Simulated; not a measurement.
AlF, charge -1, doublet, at a GFN2-xTB geometry (such geometries of metal compounds can be far from the true shape) (a state made from the parent by changing its charge; the spin is typed, not shown lowest) (a gas-phase anion, which may not be bound at this level), with bond 2-1 at 1.5 times its length; PBE/cc-pVTZ.

The input:
Input for the program:
```yaml
crystal:
  periodic: [false, false, false]
  atoms:
    - {symbol: Al, position_ang: [-0.00000000, -0.00000000, -0.78722816]}
    - {symbol: F, position_ang: [0.00000000, 0.00000000, 2.09927509]}
basis:
  gaussian:
    orbitals: cc-pVTZ
hamiltonian:
  xc: pbe
total_charge: -1
magnetization: {spin_polarized: true, initial_magnetization: 1}
scf: {lower_state_search: standard}
```

Output, abridged:

```
Functional definition: PBE
419 factors; their error is unknown
mean field evaluation 1: about -9101.3538 eV, gradient 1.4e2 eV
mean field evaluation 2: about -9008.8407 eV, gradient 2.9e2 eV
mean field evaluation 4: about -9231.1064 eV, gradient 1.4e2 eV
mean field evaluation 8: about -9283.1636 eV, gradient 7.8e1 eV
mean field evaluation 16: about -9306.9387 eV, gradient 3.9e-3 eV
mean field evaluation 32: about -9307.8430 eV, gradient 6.1e-1 eV
mean field evaluation 64: about -9307.8384 eV, gradient 1.2e-1 eV
mean field evaluation 96: about -9299.0439 eV, gradient 3.0e1 eV
mean field -9307.83643955 eV, -342.0566800754 hartree, gradient 1.8e-5 eV, S^2 0.756047; 7 other end points of the search recorded, 0 dependent functions left out
reference -9307.83646780 eV, -342.0566811134 hartree; 12, 11 occupied and 52, 53 virtual orbitals, 419 factors
Total energy: -9307.83646780 eV, -342.0566811134 hartree
```
